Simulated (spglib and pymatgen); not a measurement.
Total pair distribution g(r) of the ideal crystal, all pairs weighted alike, broadened by a Gaussian of σ = 0.08 Å:

| r (Å) | g(r) |
|---|---|
| 1.5 | 0.00 |
| 1.6 | 0.04 |
| 1.7 | 0.36 |
| 1.8 | 0.64 |
| 1.9 | 0.24 |
| 2.0 | 0.15 |
| 2.1 | 1.56 |
| 2.2 | 4.11 |
| 2.3 | 2.36 |
| 2.4 | 0.30 |
| 2.5 | 0.10 |
| 2.6 | 0.45 |
| 2.7 | 0.57 |
| 2.8 | 0.63 |
| 2.9 | 1.23 |
| 3.0 | 1.96 |
| 3.1 | 2.58 |
| 3.2 | 2.09 |
| 3.3 | 0.83 |
| 3.4 | 0.33 |
| 3.5 | 0.20 |
| 3.6 | 0.16 |
| 3.7 | 0.48 |
| 3.8 | 1.00 |
| 3.9 | 0.97 |
| 4.0 | 1.17 |
| 4.1 | 1.27 |
| 4.2 | 0.79 |
| 4.3 | 0.84 |
| 4.4 | 1.14 |
| 4.5 | 1.09 |
| 4.6 | 1.20 |
| 4.7 | 0.86 |
| 4.8 | 0.86 |
| 4.9 | 0.94 |
| 5.0 | 0.86 |
| 5.1 | 0.91 |
| 5.2 | 0.97 |
| 5.3 | 1.67 |
| 5.4 | 1.37 |
| 5.5 | 1.17 |
| 5.6 | 1.29 |
| 5.7 | 0.92 |
| 5.8 | 0.91 |
| 5.9 | 0.83 |
| 6.0 | 0.86 |

Task: To which candidate does the pair distribution belong?
(A) Tm(BRh)4, P4₂/nmc, origin choice 1 (No. 137), a = b = 5.3259 Å, c = 7.4452 Å, α = β = γ = 90.00°
(B) Tm4InRh, F-43m (No. 216), a = b = c = 13.3979 Å, α = β = γ = 90.00°
(C) Tm(GeRh2)2, Pnma (No. 62), a = 11.3514 Å, b = 4.1598 Å, c = 9.0988 Å, α = β = γ = 90.00°

Result: A, Tm(BRh)4, P4₂/nmc, origin choice 1 (No. 137), a = b = 5.3259 Å, c = 7.4452 Å, α = β = γ = 90.00°

Other candidates: Tm(GeRh2)2, DFT-relaxed, Materials Project mp-1192459; Tm4InRh, DFT-relaxed, Materials Project mp-582278.

Structure: Materials Project mp-1105638, relaxed with DFT. By spglib and pymatgen, symprec 0.01 Å.
